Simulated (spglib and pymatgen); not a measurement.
Simulated powder pattern, Fe Kα, λ = 1.93735 Å (kinematic, ideal powder, no thermal factors, no anomalous dispersion; the 14 strongest lines at most, above 1 %, up to 2θ = 90°):

```tsv
2θ (°)	I/Imax (%)
26.58	8.8
41.83	53
45.69	44
46.19	56
54.09	43
54.52	100
54.74	11
56.47	12
57.32	11
58.58	15
59.21	16
82.55	17
85.24	16
85.60	11
```

Problem. Pick the candidate that matches the pattern.
A) SiNi3, Pm-3m (No. 221), a = b = c = 3.4637 Å, α = β = γ = 90.00°
B) Ni3Ge, Pm-3m (No. 221), a = b = c = 3.5303 Å, α = β = γ = 90.00°
C) Ni3Sn4, C2/m (No. 12), a = 12.2102 Å, b = 4.0546 Å, c = 5.1959 Å, α = γ = 90.00°, β = 105.03°
D) GdNi3, R-3m, hexagonal axes (No. 166), a = b = 4.9388 Å, c = 24.5716 Å, α = β = 90.00°, γ = 120.00°

Solution. D, GdNi3, R-3m, hexagonal axes (No. 166), a = b = 4.9388 Å, c = 24.5716 Å, α = β = 90.00°, γ = 120.00°

Other candidates: Ni3Ge, DFT-relaxed, Materials Project mp-21008; Ni3Sn4, DFT-relaxed, Materials Project mp-20174; SiNi3, DFT-relaxed, Materials Project mp-828.

Structure: Materials Project mp-1101986, relaxed with DFT. Worked out with spglib and pymatgen to 0.01 Å.
